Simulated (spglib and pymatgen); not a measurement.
Simulated powder pattern, Co Kα, λ = 1.79026 Å (kinematic, ideal powder, no thermal factors, no anomalous dispersion; the 14 strongest lines at most, above 1 %, up to 2θ = 90°):

```csv
2θ (°),I/Imax (%)
32.12,22
37.39,52
38.39,79
40.47,93
41.72,98
43.35,71
46.05,44
47.27,100
49.75,37
51.19,57
51.96,65
74.02,25
76.86,22
77.29,70
```

Problem. Which structure gives this pattern?
A. TbCoSi3, I4mm (No. 107), a = b = 4.0398 Å, c = 9.4910 Å, α = β = γ = 90.00°
B. TbSiPt2, Pnma (No. 62), a = 7.3209 Å, b = 6.9162 Å, c = 5.5330 Å, α = β = γ = 90.00°
C. TbSi3Rh, I4mm (No. 107), a = b = 4.1586 Å, c = 9.7558 Å, α = β = γ = 90.00°
D. Tb(SiRh)2, I4/mmm (No. 139), a = b = 4.0437 Å, c = 9.9609 Å, α = β = γ = 90.00°

Solution. B, TbSiPt2, Pnma (No. 62), a = 7.3209 Å, b = 6.9162 Å, c = 5.5330 Å, α = β = γ = 90.00°

Other candidates: TbSi3Rh, DFT-relaxed, Materials Project mp-1068827; TbCoSi3, DFT-relaxed, Materials Project mp-1069044; Tb(SiRh)2, DFT-relaxed, Materials Project mp-3097.

The structure is the DFT-relaxed one (GGA, GGA+U or r2SCAN) of Materials Project entry mp-1208318. Worked out with spglib and pymatgen to 0.01 Å.
